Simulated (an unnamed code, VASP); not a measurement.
# Cross-check of AlSe between VASP and the unnamed code, part 2 of 2

Aim: how closely do two programs agree when they are given the same cell, functional and k mesh? Of the first pair: The structure shown is the start of the unnamed-code relaxation below; VASP solves that cell, so the two are compared at the walk's first step.

VASP 6.6.1 and the unnamed code.

So far: The starting structure; the unnamed code: relaxation, PBE; VASP: single point, PBE, start cell, pair 1.

## 3. VASP: single point, PBE, start cell, pair 1 (continued)

Level of this step: PBE; plane waves and PAW (Se, Al) (VASP).

Numbers of over 12 decimals in the logs are rounded to 6 here.

From OUTCAR (step 3):

```text
ion  position               nearest neighbor table
   1  0.000  0.000  0.390-   4 2.44   4 2.44   4 2.44
   2  0.000  0.000  0.243-   3 2.45   3 2.45   3 2.45
   3  0.667  0.667  0.278-   2 2.45   2 2.45   2 2.45   4 2.62
   4  0.667  0.667  0.355-   1 2.44   1 2.44   1 2.44   3 2.62

  LATTYP: Found a hexagonal cell.
 ALAT       =     3.7114500131
 C/A-ratio  =     9.0914442821

 Subroutine GETGRP returns: Found  6 space group operations
 (whereof  6 operations were pure point group operations)

The static configuration has the point symmetry C_3v.

 Found      8 irreducible k-points:

   k-points           NKPTS =      8   k-points in BZ     NKDIM =      8   number of bands    NBANDS=     15

   dimension x,y,z NGX =    24 NGY =   24 NGZ =  224
   dimension x,y,z NGXF=    48 NGYF=   48 NGZF=  448

   ENCUT  =  400.0 eV  29.40 Ry    5.42 a.u.   6.05  6.05 55.03*2*pi/ulx,y,z

   NELECT =      18.0000    total number of electrons

 k-points in reciprocal lattice and weights: Automatic mesh
   0.00000000  0.00000000  0.00000000       0.020
   0.14285714  0.00000000  0.00000000       0.122
   0.28571429  0.00000000  0.00000000       0.122
   0.42857143  0.00000000  0.00000000       0.122
   0.28571429  0.14285714  0.00000000       0.122
   0.42857143  0.14285714  0.00000000       0.245
  -0.42857143  0.14285714  0.00000000       0.122
  -0.42857143  0.28571429  0.00000000       0.122

 dipolmoment           0.000000      0.000000     -0.000549 electrons x Angstroem

 average (electrostatic) potential at core
       1 -61.1211       2 -61.1108       3 -83.4763       4 -83.4822

 E-fermi :  -2.6449

 k-point     1 :       0.0000    0.0000    0.0000
  band No.  band energies     occupation
    ...
      5      -4.3644      2.00000
      6      -4.3644      2.00000
      7      -4.3017      2.00000
      8      -4.3017      2.00000
      9      -3.9065      2.00000
     10      -0.6539      0.00000
     11       0.0540      0.00000
     12       1.5714      0.00000
     13       1.5714      0.00000
     14       1.5797      0.00000
    ...

 k-point     2 :       0.1429    0.0000    0.0000
  band No.  band energies     occupation
    ...
      5      -5.5802      2.00000
      6      -5.4713      2.00000
      7      -4.6489      2.00000
      8      -4.5710      2.00000
      9      -3.7547      2.00000
     10       0.2162      0.00000
     11       0.3391      0.00000
     12       1.4229      0.00000
     13       1.6716      0.00000
     14       1.8921      0.00000
    ...

 k-point     3 :       0.2857    0.0000    0.0000
  band No.  band energies     occupation
    ...
      5      -6.8874      2.00000
      6      -5.9600      2.00000
      7      -5.1689      2.00000
      8      -5.0702      2.00000
      9      -3.7991      2.00000
     10      -0.9576      0.00000
     11       0.0754      0.00000
     12       1.2118      0.00000
     13       1.2472      0.00000
     14       1.9783      0.00000
    ...

  Total        1.4645229      1.4645229     -0.0651862      0.0000000     -0.0000000     -0.0000000
  in kB        5.8292460      5.8292460     -0.2594609      0.0000000     -0.0000000     -0.0000000
  external PRESSURE =       3.7996770 kB  Pullay stress =       0.0000000 kB

  energy-cutoff  :      400.00
  volume of cell :      402.53
      direct lattice vectors                 reciprocal lattice vectors
     3.711450000  0.000000000  0.000000000     0.269436474 -0.155559220  0.000000000
     1.855725000  3.214210000  0.000000000     0.000000000  0.311118440  0.000000000
     0.000000000  0.000000000 33.742441000     0.000000000  0.000000000  0.029636267

 POSITION                                       TOTAL-FORCE (eV/Angst)
 -----------------------------------------------------------------------------------
      0.00000      0.00000     13.16447         0.000000     -0.000000      0.160205
      0.00000      0.00000      8.19325         0.000000      0.000000     -0.134143
      3.71145      2.14281      9.37183        -0.000000      0.000000      0.284692
      3.71145      2.14281     11.98901        -0.000000      0.000000     -0.310753
 -----------------------------------------------------------------------------------
    total drift:                                0.000000      0.000015     -0.000219

  FREE ENERGIE OF THE ION-ELECTRON SYSTEM (eV)
  ---------------------------------------------------
  free  energy   TOTEN  =       -17.3435636423 eV

  energy  without entropy=      -17.3435636419  energy(sigma->0) =      -17.34356364

 vacuum level on the upper side and lower side of the slab         2.140         2.148

 total charge
# of ion       s       p       d       tot
------------------------------------------
    1        1.457   2.432   0.030   3.919
    2        1.458   2.430   0.030   3.917
    3        0.412   0.352   0.000   0.764
    4        0.412   0.352   0.000   0.764
--------------------------------------------------
tot          3.739   5.566   0.059   9.364

[... 3 further parts left out ...]
```

## 4. Differences

Known differences besides the potentials themselves: the unnamed code cuts the interaction across the vacuum, VASP repeats the sheet with a dipole correction (LDIPOL); the data sets hold 38 valence electrons in the unnamed code (on its default PAW (the set named soft_2) files) and 18 in VASP; the cutoff is 420 eV in the unnamed code and 400 eV in VASP. Total energies have different zeros and are not compared.

Forces (eV/Å; atoms numbered as in POSCAR):

| atom | unnamed code x, y, z | VASP x, y, z |
| --- | --- | --- |
| Se1 | 0.000, 0.000, 0.155 | 0.000, 0.000, 0.160 |
| Se2 | 0.000, 0.000, -0.129 | 0.000, 0.000, -0.134 |
| Al3 | 0.000, 0.000, 0.278 | 0.000, 0.000, 0.285 |
| Al4 | 0.000, 0.000, -0.305 | 0.000, 0.000, -0.311 |

The forces differ by 3.3 meV/Å r.m.s., which is 2.4 % of the r.m.s. force of 0.136 eV/Å (both taken over all components). Where the cell holds vacuum, a pressure given here is an average over it and none of the material.

## 5. The unnamed code: relaxation, PBE

This run makes the geometry at which the two programs are then compared.

The structure compared here is the end of the unnamed-code relaxation.

This is the run of step 2 again, met here at its other cell.

## 6. VASP: single point, PBE, relaxed cell, pair 2

The same cell, functional, mesh and smearing now go to VASP, with its own data sets.

INCAR

```
SYSTEM = AlSe
PREC = Accurate
ENCUT = 400
EDIFF = 1E-06
NELM = 120
ISMEAR = -1
SIGMA = 0.05
LREAL = .FALSE.
ALGO = Normal
GGA = PE
NBANDS = 15
LORBIT = 11
LWAVE = .FALSE.
LCHARG = .FALSE.
ISIF = 2
LDIPOL = .TRUE.
IDIPOL = 3
DIPOL = 0.5 0.5 0.317
LVHAR = .TRUE.
LASPH = .TRUE.
GGA_COMPAT = .FALSE.
EFERMI = MIDGAP
NELMDL = -8
```

POSCAR

```
AlSe
1.0
    3.7752447662      0.0000000000      0.0000000000
    1.8876223831      3.2694578730      0.0000000000
    0.0000000000      0.0000000000     33.7424412359
Se Al
2 2
Direct
    0.0000000000      0.0000000000      0.3893649690
    0.0000000000      0.0000000000      0.2436443880
    0.6666666667      0.6666666667      0.2781743066
    0.6666666667      0.6666666667      0.3548348866
```

KPOINTS

```
Automatic mesh
0
Gamma
7 7 1
0 0 0
```

Potentials, in the order of the species: Se and Al (PBE family, release 64).

The run is started by

```console
$ mpirun -np 1 vasp_std
```

Output:

```text
[... set-up lines as in an earlier step ...]
 entering main loop
       N       E                     dE             d eps       ncg     rms          rms(c)
DAV:   1     0.112436104208E+03    0.11244E+03   -0.44830E+03   240   0.646E+02
DAV:   2    -0.103946174954E+01   -0.11348E+03   -0.10530E+03   374   0.127E+02
DAV:   3    -0.171103017794E+02   -0.16071E+02   -0.15894E+02   303   0.579E+01
DAV:   4    -0.176589176962E+02   -0.54862E+00   -0.54755E+00   338   0.136E+01
[...]
DAV:  22    -0.173695884652E+02   -0.11558E-05   -0.22610E-08   246   0.687E-04    0.256E-04
DAV:  23    -0.173695903554E+02   -0.18902E-05   -0.51198E-08   218   0.680E-04    0.222E-04
DAV:  24    -0.173695908844E+02   -0.52901E-06   -0.10211E-08   246   0.337E-04
   1 F= -.17369591E+02 E0= -.17369591E+02  d E =-.713638E-09
```

Parts of OUTCAR (step 6):

```text
  Total        0.0113582      0.0113582     -0.0079358      0.0000000      0.0000000      0.0000000
  in kB        0.0436941      0.0436941     -0.0305284      0.0000000      0.0000000      0.0000000
  external PRESSURE =       0.0189533 kB  Pullay stress =       0.0000000 kB

 POSITION                                       TOTAL-FORCE (eV/Angst)
 -----------------------------------------------------------------------------------
      0.00000      0.00000     13.13812        -0.000000      0.000000      0.004566
      0.00000      0.00000      8.22116         0.000000      0.000000     -0.004566
      3.77524      2.17964      9.38628        -0.000000     -0.000000      0.005244
      3.77524      2.17964     11.97300        -0.000000     -0.000000     -0.005244
 -----------------------------------------------------------------------------------
    total drift:                                0.000000      0.000000      0.000468

  FREE ENERGIE OF THE ION-ELECTRON SYSTEM (eV)
  ---------------------------------------------------
  free  energy   TOTEN  =       -17.3695908844 eV

  energy  without entropy=      -17.3695908837  energy(sigma->0) =      -17.36959088

[... 1 part as in an earlier step ...]

[... 2 further parts left out ...]
[key lines of the parts left out:]
E-fermi :  -2.7044
```

## 7. Differences

What differs besides the data sets and the points named for the pairs above, as far as they apply: the data sets hold 38 valence electrons in the unnamed code (on its default PAW (the set named soft_2) files) and 18 in VASP. Total energies have different zeros and are not compared.

Both answers:

| quantity | unnamed code | VASP | difference |
| --- | --- | --- | --- |
| gap on the k mesh (eV) | 2.085 | 2.082 | +0.002 |

The largest component of a force difference here is 5 meV/Å. A gap on the mesh is an upper bound, since the band edges may lie between its points. Where the cell holds vacuum, a pressure given here is an average over it and none of the material.

## 8. What came out

```
r.m.s. force difference (single point, PBE, start cell, pair 1)           : 3.3 meV/Å
difference in gap on the k mesh (single point, PBE, relaxed cell, pair 2) : 0.0023 eV
```

The r.m.s. force difference is 3.3 meV/Å (single point, PBE, start cell, pair 1), within the 12 meV/Å picked in this series as the mark of a large difference. The data sets hold unlike numbers of valence electrons (38 in the unnamed code and 18 in VASP), so part of the differences may come from the potentials. How closely two codes agree says nothing of how well the functional describes the real material.

[Lines on the potential files, build, host, timing and source positions are cut from VASP's logs without a mark.]

[Logs are printed without paths, hosts, clocks, repeated set-up lines and the standing remarks that a program may print on its own settings, such as how far it seeks lower states.]

[Hosts, paths, dates, database ids (printed as entryN), source tags and the programs' standing remarks are cut or masked in the printed files.]

[VASP runs that did not converge can be left out without a line of their own.]
